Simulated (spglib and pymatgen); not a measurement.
Total pair distribution g(r) of the ideal crystal, all pairs weighted alike, broadened by a Gaussian of σ = 0.08 Å:

(r (Å), g(r)): (2.5, 0.00); (2.6, 0.08); (2.7, 0.88); (2.8, 2.44); (2.9, 2.51); (3.0, 2.93); (3.1, 2.94); (3.2, 2.03); (3.3, 2.48); (3.4, 2.39); (3.5, 0.84); (3.6, 0.10); (3.7, 0.02); (3.8, 0.30); (3.9, 1.25); (4.0, 1.48); (4.1, 0.62); (4.2, 0.08); (4.3, 0.10); (4.4, 0.34); (4.5, 0.42); (4.6, 0.28); (4.7, 0.45); (4.8, 1.99); (4.9, 2.56); (5.0, 1.45); (5.1, 0.58); (5.2, 0.46); (5.3, 0.46); (5.4, 0.63); (5.5, 1.18); (5.6, 1.58); (5.7, 1.28); (5.8, 0.82); (5.9, 0.72); (6.0, 1.03)

Question: Pick the candidate that matches the pair distribution.
(A) Ho2CdS4, Fd-3m, origin choice 1 (No. 227), a = b = c = 11.2014 Å, α = β = γ = 90.00°
(B) HoCdAu, P-62m (No. 189), a = b = 7.6652 Å, c = 3.9363 Å, α = β = 90.00°, γ = 120.00°
(C) HoNi4Au, F-43m (No. 216), a = b = c = 6.8856 Å, α = β = γ = 90.00°
(D) HoCdNi4, F-43m (No. 216), a = b = c = 6.9448 Å, α = β = γ = 90.00°

Answer: B, HoCdAu, P-62m (No. 189), a = b = 7.6652 Å, c = 3.9363 Å, α = β = 90.00°, γ = 120.00°

Other candidates: HoCdNi4, DFT-relaxed, Materials Project mp-1077332; Ho2CdS4, DFT-relaxed, Materials Project mp-6942; HoNi4Au, DFT-relaxed, Materials Project mp-1077340.

Coordinates from mp-1205778 of the Materials Project (computed, not measured). Worked out with spglib and pymatgen to 0.01 Å.
